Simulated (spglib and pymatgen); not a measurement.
# TmBr3 in P6₃/mmc

```cif
data_Br6Tm2
_chemical_formula_sum 'Tm2 Br6'
_space_group_name_H-M_alt 'P63/mmc'
_space_group_IT_number 194
_space_group_name_Hall '-P 6c 2c'
_cell_length_a 9.97638
_cell_length_b 9.97638
_cell_length_c 3.67143
_cell_angle_alpha 90.000
_cell_angle_beta 90.000
_cell_angle_gamma 120.000
loop_
_atom_site_label
_atom_site_type_symbol
_atom_site_symmetry_multiplicity
_atom_site_Wyckoff_symbol
_atom_site_fract_x
_atom_site_fract_y
_atom_site_fract_z
_atom_site_occupancy
Tm1 Tm 2 d 0.66667 0.33333 0.25000 1
Br1 Br 6 h 0.21284 0.42569 0.25000 1
```

Task: Describe the stacking of atomic layers parallel to (001) and the surface mesh of an ideal cut.

Result: Surface mesh 9.976 Å × 9.976 Å, angle 120.0°, area 86.19 Å². The stacking repeats (up to a lateral shift) every 3.671 Å. Layers (atoms within 0.1 Å grouped), per mesh:

| layer | height (Å) | atoms | formal charge | gap to next (Å) |
|---|---|---|---|---|
| 1 | 0.00 | Br3 Tm | 0 | 1.84 |
| 2 | 1.84 | Br3 Tm | 0 | 1.84 |

With formal charges Tm +3, Br -1: every layer is neutral, Tasker type I (non-polar).

Structure: Materials Project mp-865301, relaxed with DFT. Analysis: spglib and pymatgen, 0.01 Å.
